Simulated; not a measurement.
## Worked example: self-consistent single point of CrB4 (P1, 5 atoms in the cell) in the unnamed code

Method: PBEsol, default PAW files made with PBE (plane waves; the unnamed code).

Input:

Input for the unnamed code:
```yaml
crystal:
  lattice:
    - [-1.43585000, 2.37410000, 2.74280000]
    - [1.43585000, -2.37410000, 2.74280000]
    - [1.43585000, 2.37410000, -2.74280000]
  atoms:
    - { symbol: Cr, position: [0.02659300, 0.00174600, 0.00482700], spin: 3.0 }
    - { symbol: B, position: [0.13016500, 0.32594000, 0.77014100] }
    - { symbol: B, position: [0.83408500, 0.62393700, 0.17737400] }
    - { symbol: B, position: [0.45242300, 0.69410900, 0.85681600] }
    - { symbol: B, position: [0.55673300, 0.35426700, 0.19084200] }
kpoints:
  mp_grid:
    grid: [7, 9, 10]
hamiltonian:
  xc: pbesol
  pseudopotentials:
    kind: paw
magnetization:
  spin_polarized: true
scf:
  occupations:
    method: cold
    width: 0.05
output:
  forces: true
  eigenvalues: true
  stress: true
```

Log, with long lists cut:

```
WARN basis.ecutwfc = 420 eV, the default
WARN dft: RAYON_NUM_THREADS=1 ignored (pool sized by the plan → 1); use --threads N
Pseudopotentials: kind: paw
Pseudopotential: Cr, paw, valence charge 14
Pseudopotential: B, paw, valence charge 3
Crystal: 5 atoms, lattice volume = 37.399 Å³
Basis set: ecut = 420 eV, 747 PW (Γ), exchange–correlation on 54×54×54 points (8 copies of the dense FFT grid, shifted against one another)
Bands: 20, of which v1, the nominal top of the filled ones, is band 13 counted from 1 (12 counted from 0)
Symmetry: 1 space group operations
Space group: P1 (ITA 1), of the structure as read, at distance tolerance 3.3e-5 Å
Magnetic group: BNS 1.1 (UNI 1), of the structure as read, at distance tolerance 3.3e-5 Å
k-points: 316 of 630 (time reversal used)
PAW frozen core: Cr, regenerated for the run's functional, and the local potential with it
PAW frozen core: B, regenerated for the run's functional, and the local potential with it
Initial density: superposition of atomic densities (chi_scale 0.1, normalization cell)
Starting moments: Σ|m| = 3 μB on 1 of 5 sites
Initial wavefunctions: pseudopotential atomic-orbital guess
Eigensolver: davidson
Functional: x = pbesol(κ = 0.804, μ = 0.12345679012345678), c = pbesol(β = 0.046)
SCF iter   1: F=—  HF=-3968.217093 eV  |F-HF|=—  |Δ(HF+E_count)|=         —  Δρ=2.36e-1 (↑2.36e-1 ↓6.05e-2)  dr2=2.52e1  dr2_m=5.22e0  M=0.079 μB ∫|m|=0.334 μB  β_m=0.30  ethr=3.10e-3  ⟨swp⟩=6.1  Hψ=57220  notcnv=0
Mixer restart at iter 1: flushing history
all-band conjugate gradients solve this SCF's bands
preconditioner: auto → Kerker (q_TF=auto, 2.568 Å⁻¹)
spin=Collinear: Kerker preconditioning applied to the charge; magnetization (m = ρ↑ − ρ↓) channel mixes plain (no charge-response kernel on spin).
SCF iter   2: F=—  HF=-3962.704686 eV  |F-HF|=—  |Δ(HF+E_count)|=    5.51e0  Δρ=1.34e-1 (↑1.34e-1 ↓6.09e-2)  dr2=5.61e0  dr2_m=2.72e0  M=0.060 μB ∫|m|=0.237 μB  β_m=0.47  ethr=3.10e-3  ⟨swp⟩=3.0  Hψ=31836  notcnv=0  defer=1436
   [... lines left out ...]
Mixer restart at iter 10: flushing history
iteration 10: the input's own smearing fills from here on; a Gaussian of 0.05 eV has filled iterations ahead of it
SCF iter  11: F=—  HF=-3960.849494 eV  |F-HF|=—  |Δ(HF+E_count)|=   3.39e-8  S|Δr|=    0.00e0  Δρ=5.21e-5 (↑5.21e-5 ↓5.15e-5)  dr2=4.29e-6  dr2_m=3.05e-11  M=0.000 μB ∫|m|=0.000 μB  β_m=0.77  ethr=5.49e-9  ⟨swp⟩=2.0  Hψ=18546  notcnv=0  defer=1541  recentre
SCF iter  12: F=—  HF=-3960.849494 eV  |F-HF|=—  |Δ(HF+E_count)|=   3.46e-7  S|Δr|=    0.00e0  Δρ=3.18e-5 (↑3.12e-5 ↓3.18e-5)  dr2=1.67e-6  dr2_m=3.58e-11  M=0.000 μB ∫|m|=0.000 μB  β_m=0.58  ethr=5.49e-9  ⟨swp⟩=2.0  Hψ=18698  notcnv=0  defer=1541
SCF iter  13: F=-3960.849494 eV  HF=-3960.849494 eV  |F-HF|=3.21e-9  |Δ(HF+E_count)|=   2.08e-7  S|Δr|=    0.00e0  Δρ=2.74e-6 (↑2.73e-6 ↓2.74e-6)  dr2=7.59e-9  dr2_m=1.57e-11  M=0.000 μB ∫|m|=0.000 μB  ethr=3.85e-10  ⟨swp⟩=9.0  Hψ=58911  notcnv=0
SCF 1 converged in 13 iterations: F = -3960.849494 eV  dr2 = 7.59e-9
WARN: the starting moments were not kept: the SCF closed with an absolute magnetisation of 5.1e-6 μB, where they sum to 3 μB in size (1 site) …
Stability not checked (fill_not_monotonic)
SCF converged after 13 iterations
Magnetization: 0.0000 μB (13.0000 up, 13.0000 down)
Absolute magnetization: 0.0000 μB (∫|ρ↑−ρ↓|, with the PAW one-centre terms)
Spin contamination: 0.0000 ħ² per cell (⟨S²⟩ above its minimum at these occupations)
Per-site moments (μB) at R_I (Å): [(2.554093641775346e-6, 0.8318745657769248), (-2.7664534732758204e-7, 0.6887450577513993), (-2.0985832395090778e-7, 0.6342902152672797), (-2.428407658044749e-7, 0.6887450577513993), (-2.3548066265670756e-7, [...]
Free energy (F): -3960.849494 eV
Harris-Foulkes:  -3960.849494 eV  (|F-HF|=3.21e-9)
Internal energy: -3960.849553 eV  (E = F + TS)
E sigma→0 (E₀):  -3960.849514 eV
Entropy (-TS):   0.000059 eV (0.012 meV/atom)
Fermi energy:    13.485030 eV
Step filling:    the computed levels leave a gap of 0.0046 eV = 0.1 smearing widths
--- Per-component energies (eV) ---
  E_band       = -146.849100
  E_kinetic    = 543.050738
  E_local      = -1804.597355  (includes V_loc(G=0)·N_el)
  E_nonlocal   = 126.189752
   [... lines left out ...]
  max |Σ_I F_I| component: 2.95e-5 eV/Å
--- Stress (GPa, compression-positive) ---
       -9.535101      -2.230257       0.008969
       -2.230254      -7.318344       2.848663
        0.008974       2.848664      12.369177
  P = ⅓ Tr σ = -1.4948 GPa (-14.948 kbar)
  The stress holds the Pulay correction. Without it, at fixed plane waves, as pw.x and ABINIT print it: P = -1.7489 GPa
--- Band table (eV; the first three rows and the last of 632) ---
  k-point 0 ↑: bands = ["-57.7754", "-29.3673", "-29.3111", "-29.1680", "-0.9890", "5.7981", "7.0503", "8.3277", "8.6251", "9.0191", "10.7566", "11.6181", "12.8174", "16.5109", "16.8746", "17.6111", "18.0773", "18.1505", "19.2282", "19.4657"]
  k-point 1 ↑: bands = ["-57.7738", "-29.3781", "-29.3148", "-29.1680", "-0.7820", "5.7530", "6.6716", "8.4156", "9.0225", "9.2902", "10.6041", "11.2580", "12.5420", "16.0832", "16.7674", "17.3079", "17.5923", "18.1806", "19.3453", "19.8229"]
  k-point 2 ↑: bands = ["-57.7695", "-29.4144", "-29.3171", "-29.1670", "-0.1781", "5.7040", "6.0923", "8.5827", "9.3773", "9.9335", "10.1804", "10.4328", "12.0585", "15.5010", "16.1059", "16.8151", "17.0486", "18.6106", "19.4280", "20.5849"]
  k-point 315 ↓: bands = ["-57.7688", "-29.4223", "-29.3161", "-29.1704", "0.6453", "3.6904", "6.9565", "8.0474", "9.3518", "10.0703", "10.4661", "10.9347", "12.3523", "14.4382", "15.9903", "16.6328", "17.2186", "19.3154", "19.6093", "21.5476"]
```

The run converged in 13 iterations.

The starting cell comes from a database of published, mostly measured structures (it also holds non-ambient and calculated ones), without a prior relaxation at this level. Its atoms were displaced at random from the sites of space group no. 71. The starting moments vanished: the run ended non-magnetic, which need not be the lowest state. The program warned that a starting moment was not kept. Forces in this geometry exceed 1 eV/Å. The unnamed code's pressure includes its estimate of the finite-basis (Pulay) stress.

Cost on one core of a shared machine: roughly 40 s.
